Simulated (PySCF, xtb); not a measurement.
Ga(H)(Et)(OH) (C2H7GaO), SMILES C[CH2][GaH][OH].

xtb 6.7.1 with GFN2-xTB at its own geometry gives an orbital gap of 4.37 eV and a dipole moment of 2.08 D.

Geometry: B3LYP-D3(BJ)/def2-SVP. The structure was generated by enumeration; whether it is a known compound was not checked. Other conformers were not sampled.

Question: What does B3LYP/def2-TZVP in PySCF give? (Estimate from the structure and the level; the computed values follow.)

Answer: gap 6.44 eV (levels -7.44 and -1.00 eV), dipole 2.32 D.
